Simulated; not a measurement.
## A failed many-body run on KBaLaWO6 (F-43m)

What is wrong with this input for KBaLaWO6 (F-43m)?

Calculated with an electronic-structure code; Bethe-Salpeter equation with static RPA screening on PBE, plane waves, PAW; PAW set soft_1.

## 1. The starting structure

The structure is cubic, space group F-43m (No. 216). Conventional cell: a = 8.689 Å, b = 8.689 Å, c = 8.689 Å, α = 90.00°, β = 90.00°, γ = 90.00°. Nearest to K lie 12 O at 3.08 Å. Ba has 12 O at 3.08 Å nearest. La has 6 O at 2.39 Å nearest. W has 6 O at 1.96 Å nearest. Nearest to O lie 1 W at 1.96 Å and 1 La at 2.39 Å and 2 K at 3.08 Å and 2 Ba at 3.08 Å. Farther neighbours and most contacts between anions are not listed.

The cell and positions are those that the Materials Project relaxed with its own functionals (PBE, PBE+U or r2SCAN), kept fixed. Spin-orbit coupling is left out unless a step names it. The default PAW set here is soft_1. Its files were made with PBE.

## 2. First try

Contents of input.yaml:

```yaml
crystal:
  lattice:
    - [0.0, 4.34454689, 4.34454689]
    - [4.34454689, 0.0, 4.34454689]
    - [4.34454689, 4.34454689, 0.0]
  atoms:
    - { symbol: K, position: [0.25, 0.25, 0.25] }
    - { symbol: Ba, position: [0.75, 0.75, 0.75] }
    - { symbol: La, position: [0.0, 0.0, 0.0] }
    - { symbol: W, position: [0.5, 0.5, 0.5] }
    - { symbol: O, position: [0.72548586, 0.27451414, 0.27451414] }
    - { symbol: O, position: [0.27451414, 0.72548586, 0.72548586] }
    - { symbol: O, position: [0.72548586, 0.72548586, 0.27451414] }
    - { symbol: O, position: [0.27451414, 0.27451414, 0.72548586] }
    - { symbol: O, position: [0.27451414, 0.72548586, 0.27451414] }
    - { symbol: O, position: [0.72548586, 0.27451414, 0.72548586] }
kpoints:
  mp_grid: { grid: [2, 2, 2] }
hamiltonian:
  xc: pbe
  pseudopotentials: { kind: paw, paw: { folder: soft_1 } }
scf:
  occupations: { method: fixed }
gw:
  n_empty_bands: 173
  ecut_chi: 60
  qp_bands: [v3, c3]
  qp_kpoints: band_edges
  screening: { model: contour_deformation }
  q_mesh: [1, 1, 1]
  bse: { transition_bands: [v2, c2] }
```

On the command line:

```sh
$ dft run input.yaml --threads 2 --pin off --max-ram 92160MiB --backend cpu --events-out ev --progress --plain --runs-dir out
```

Numbers of over 12 decimals in the logs are rounded to 6 here.

Log:

```text
Error: inconsistent input (gw.bse, gw.q_mesh): the BSE direct kernel pairs every (k, k′) transition, so its q = k − k′ transfer set is the full k-mesh — a coarser gw.q_mesh cannot host it; drop q_mesh (the screening then runs on the k-mesh) or drop the bse: block
```

The job ended after 0.04 s (2 threads of AMD EPYC 7R13 (Zen 3), shared host; peak memory 0.039 GiB).

Q: What is the fault?

The run ended with an error.

The program's message: “Error: inconsistent input (gw.bse, gw.q_mesh): the BSE direct kernel pairs every (k, k′) transition, so its q = k − k′ transfer set is the full k-mesh — a coarser gw.q_mesh cannot host it; drop q_mesh …”

The fault: q mesh beside excitons. The electron-hole kernel needs every transfer of the k mesh.

## 3. A better input

Light makes an electron and a hole together. The Bethe-Salpeter equation adds their screened attraction and their exchange, in a window of bands around the gap. The screening is rebuilt for this mesh, statically, with 266 empty bands and 150 eV, which need not match the G0W0 run that gave the shift.

input.yaml, the sections that differ from step 2:

```yaml
kpoints:
  mp_grid: { grid: [4, 4, 4] }
gw:
  n_empty_bands: 266
  ecut_chi: 150
  qp_bands: [v1, c1]
  qp_kpoints: []
  bse:
    transition_bands: [v18, c7]
    qp_source: scissors
    spin: both
    broadening: 0.15
    e_max: 10
    de: 0.1
    n_excitons: 12
    scissors: 1.218
# crystal, hamiltonian, scf: as in step 2
```

On the command line:

```sh
$ dft run input.yaml --threads 2 --pin off --max-ram 92160MiB --backend cuda --events-out ev --progress --plain --runs-dir out --devices 1 --max-vram 13GiB
```

Log:

```text
GPUs: using 1 of 1 available (devices: 1).
[...]
device memory: the entry about to start is reckoned to put 2.5 GiB on a device that reports 31.6 GiB free (of which the cap on the GPU budget leaves the run 13.0 GiB)
GPU FFT provider: cuFFT
GPU libraries: cuBLAS 13.8.2, cuFFT 12.4.0, cuSOLVER 12.3.4
Crystal: 10 atoms, lattice volume = 164.007 Å³
Basis set: ecut = 420 eV, 3143 PW (Γ)
Bands: 50, of which v1, the nominal top of the filled ones, is band 40 counted from 1 (39 counted from 0)
Symmetry: 24 space group operations
[...]
k-points: 8 of 64 (time reversal used)
[...]
GPU buffer pool allocated for 91125 grid points (all kernels)
GPU transforms: local potential and band sums: pruned to the plane-wave sphere, on 45×45×45
[...]
SCF iter   1: F=—  HF=-27549.771444 eV  |F-HF|=—  |Δ(HF+E_count)|=         —  Δρ=9.87e-2  dr2=5.23e1  ethr=3.10e-3  ⟨swp⟩=4.0  Hψ=1249  notcnv=0  defer=27
[...]
no quasiparticle row is asked (gw.qp_kpoints: []): no self-energy is formed
--- BSE, the full Hamiltonian: transition bands 23..47 (1-based), QP source scissors Δ = 1.2180 eV, η = 0.1500 eV ---
  direct gap over the transition bands E_g = 3.7441 eV
  independent-particle ε₂ (isotropic): the first peak in photon energy that reaches 0.5 of the largest value on the photon grid stands at 5.1000 eV
  singlet: D = 8172 transitions (at most N_k N_v N_c = 64·18·8), matrices of 44.53 MB by symmetry, their asymmetry as assembled 6.61e-13
    solver: dense (8172 poles)
    ε₂ (isotropic): the first peak in photon energy that reaches 0.5 of the largest value on the photon grid stands at 4.4000 eV
    lowest excitons Ω (binding E_g − Ω): Ω1 = 2.9518 eV (0.7923 eV) Ω2 = 3.1610 eV (0.5831 eV) Ω3 = 3.1610 eV (0.5831 eV)
  triplet (exchange-off; dark — its exciton energies are the physical product): D = 8172 transitions (at most N_k N_v N_c = 64·18·8), matrices of 44.53 MB by symmetry, their asymmetry as assembled 6.61e-13
    solver: dense (8172 poles)
[...]
[key lines of the parts left out:]
SCF converged after 10 iterations
Free energy (F): -27540.160047 eV
Fermi energy:    7.794920 eV
```

Run time: 33 s. Hardware: 1 × NVIDIA H100 80GB HBM3 (shared by 6 runs) with 2 threads; peak memory 2.3 GiB.

Reading the cycles: dr2 is the Hartree energy of the density residual (eV), the measure of convergence; HF is the Harris–Foulkes estimate of the energy, which meets the free energy F at convergence.

This step gave:

| Quantity | Value |
| --- | --- |
| RPA ε∞ on this mesh (eigenvalues) | 4.419, 4.419, 4.419 |
| lowest singlet exciton | 2.952 eV |
| binding of the lowest state below the direct gap | 0.7923 eV |
| direct gap of the transition levels | 3.744 eV |
| transitions in the window | 8172 |
| lowest triplet exciton | 2.751 eV |
| triplet binding | 0.9935 eV |

The binding is 1.9 times the screened Coulomb term of one mesh cell (0.42 eV), so it is not shown settled.

The lowest singlet stands at 2.952 eV, 0.792 eV under the least direct gap on its mesh.

## 4. Summary of results

```
first try  : refused after 0.04 s
better run : lowest singlet 2.95 eV (4×4×4 mesh, bands v18 to c7, scissors 1.218 eV, screening to 150 eV, broadening 0.15 eV)
```

Without the fault the step runs. The lowest singlet lies at 2.952 eV, 0.792 eV below the direct gap of 3.744 eV; all 12 listed states are dark or nearly so. Empty 4f levels lie among the conduction bands. Their place in the start is unsure; it enters the screening, and the edge itself where they lie low. The many-body steps are scalar-relativistic: spin-orbit coupling is not in them.

[Paths, hosts, dates, memory and timing lines, banners, echoed tables and standing remarks are left out of the program output.]

[Logs are printed without paths, hosts, clocks, repeated set-up lines and the standing remarks that a program may print on its own settings, such as how far it seeks lower states.]

[Runs of the session that timed out or met a known fault of the program may be left out.]

[Cells called generated may have been cut or substituted from an entry of the Crystallography Open Database or the Materials Project.]

[Hosts, paths, dates, database ids (printed as entryN), source tags and the programs' standing remarks are cut or masked in the printed files.]
